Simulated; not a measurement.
System: BeF, net charge 0, doublet state. SMILES: [Be][F]
Coordinates optimised at B3LYP-D3(BJ)/def2-TZVP:
```
Be
F 1 1.3730
```
Charge 0, spin multiplicity 2.

Quantity: vertical ionisation energy (to the singlet state of charge +1; each state is the SCF solution reached for its spin), in eV. Frozen core in correlated methods unless marked; unrestricted references for open shells; no spin-orbit coupling. Non-relativistic. Basis-set limits of correlation are two-point, X^-3; Hartree-Fock from the larger set.

```tsv
level	program	vertical ionisation energy (eV)
r2SCAN/def2-TZVPD	unnamed code	9.20
RI-MP2/def2-TZVPPD	unnamed code	[?]
SCS-MP2/def2-SVPD	unnamed code	8.97
SCS-MP2/def2-QZVPPD	unnamed code	8.97
CCSD/CBS(def2-TZVPPD,def2-QZVPPD)	unnamed code	9.05
CCSD(T)/def2-QZVPPD	unnamed code	[?]
CCSD(T)/CBS(def2-TZVPPD,def2-QZVPPD)	unnamed code	9.05
```

Task: What belongs in the gaps?

Result: 
- RI-MP2/def2-TZVPPD, vertical ionisation energy (eV): 9.02
- CCSD(T)/def2-QZVPPD, vertical ionisation energy (eV): 9.04
